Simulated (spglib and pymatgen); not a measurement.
Tm2C(NO)2 structure problem

```cif
data_CN2O2Tm2
_chemical_formula_sum 'Tm2 C1 N2 O2'
_space_group_name_H-M_alt 'P-3m1'
_space_group_IT_number 164
_space_group_name_Hall '-P 3 2"'
_cell_length_a 3.66410
_cell_length_b 3.66410
_cell_length_c 8.13480
_cell_angle_alpha 90.000
_cell_angle_beta 90.000
_cell_angle_gamma 120.000
loop_
_atom_site_label
_atom_site_type_symbol
_atom_site_symmetry_multiplicity
_atom_site_Wyckoff_symbol
_atom_site_fract_x
_atom_site_fract_y
_atom_site_fract_z
_atom_site_occupancy
Tm1 Tm 2 d 0.66667 0.33333 0.17581 1
C1 C 1 b 0.00000 0.00000 0.50000 1
N1 N 2 c 0.00000 0.00000 0.34810 1
O1 O 2 d 0.33333 0.66667 0.10263 1
```

List the strongest reflections for Co Kα radiation (λ = 1.79026 Å).

Simulated powder pattern, Co Kα, λ = 1.79026 Å (kinematic, ideal powder, no thermal factors, no anomalous dispersion; the 30 strongest lines at most, above 1 %, up to 2θ = 90°):

```tsv
2θ (°)	d (Å)	I/Imax (%)	hkl
12.63	8.135	54	(0001)
25.43	4.067	18	(0002)
32.77	3.173	17	(1 0 -1 0)
35.25	2.956	100	(0 1 -1 1)+(1 0 -1 1)
38.55	2.712	20	(0003)
41.93	2.502	46	(1 0 -1 2)+(0 1 -1 2)
51.47	2.061	20	(0 1 -1 3)+(1 0 -1 3)
52.23	2.034	1.4	(0004)
58.50	1.832	27	(1 1 -2 0)
60.11	1.787	7.4	(1 1 -2 1)
63.04	1.712	24	(0 1 -1 4)+(1 0 -1 4)
64.81	1.670	9.4	(1 1 -2 2)
66.76	1.627	1.7	(0005)
68.69	1.587	2.5	(2 0 -2 0)
70.17	1.557	15	(2 0 -2 1)+(0 2 -2 1)
72.27	1.518	20	(1 1 -2 3)
74.54	1.478	9.6	(0 2 -2 2)+(2 0 -2 2)
76.38	1.448	8.8	(1 0 -1 5)+(0 1 -1 5)
81.64	1.369	5.2	(2 0 -2 3)+(0 2 -2 3)
82.24	1.361	2.1	(1 1 -2 4)
82.63	1.356	2.4	(0006)
```

The structure is the DFT-relaxed one (GGA, GGA+U or r2SCAN) of Materials Project entry mp-13039. By spglib and pymatgen, symprec 0.01 Å.
